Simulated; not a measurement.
In doubt: masses and optical values from hybrid runs of this build are listed as unsure (in some of the runs), which bears on the screening that GW takes from such a start.

The crystal is BO (GaSe-type monolayer).

The cell holds 4 atoms: 2 B and 2 O. Cell: a = 2.442 Å, b = 2.442 Å, c = 29.000 Å, α = 90.0°, β = 90.0°, γ = 120.0°. Vacuum lies along c.

```xyz
4
Lattice="2.4422 0.0000 0.0000 -1.2211 2.1150 0.0000 0.0000 0.0000 29.0000" Properties=species:S:1:pos:R:3
B     0.0000    1.4100   15.3861
B     0.0000    1.4100   13.6139
O     1.2211    0.7050   15.9615
O     1.2211    0.7050   13.0385
```

The structure was relaxed with PBE. The runs that relaxed it are not among those shown.

Gaps computed with an electronic-structure code without a self-energy: HSE06 6.29 eV, r2SCAN 5.33 eV and PBE0 7.08 eV.

Q: Estimate the G0W0@HSE06 gap with 9×9×1 mesh, 134 empty bands, screening to 54 eV, PAW set soft_1 files.

About 8.21 eV: on its mesh the run moves the gap from 6.38 eV by +1.83 eV. A band edge moves to another state on the way. Among the scalar-relativistic levels given, PBE0 is nearest (−1.13 eV). Bands and cutoff are finite, so the gap is not at the basis limit. The miss can reach some tenths of an eV and take either sign; the mesh is an error of its own. The mesh in the plane is coarse for a sheet; gap and any exciton binding can still move on denser ones.

Measured cost of this study's runs, whether or not they are used above (BO, 4 atoms), all on 4 threads of Arm Neoverse V2, shared host:

| run | level | k-mesh | cutoff | empty bands | screening cutoff | frequencies | wall time |
| --- | --- | --- | --- | --- | --- | --- | --- |
| SCF and bands | HSE06 | 6×6×1 | 420 eV | – | – | – | 18 s |
| SCF and bands | r2SCAN | 12×12×1 | 500 eV | – | – | – | 3.6 s |
| G0W0 | HSE06 | 9×9×1 | 420 eV | 134 | 54 eV | contour deformation | 1.7 min |
| SCF and bands | PBE0 | 6×6×1 | 420 eV | – | – | – | 18 s |

[Paths, hosts, dates, memory and timing lines, banners, echoed tables and standing remarks are left out of the program output.]

[Logs are printed without paths, hosts, clocks, repeated set-up lines and the standing remarks that a program may print on its own settings, such as how far it seeks lower states.]

[Runs of the session that timed out or met a known fault of the program may be left out.]

[Cells called generated may have been cut or substituted from an entry of the Crystallography Open Database or the Materials Project.]

[Hosts, paths, dates, database ids (printed as entryN), source tags and the programs' standing remarks are cut or masked in the printed files.]
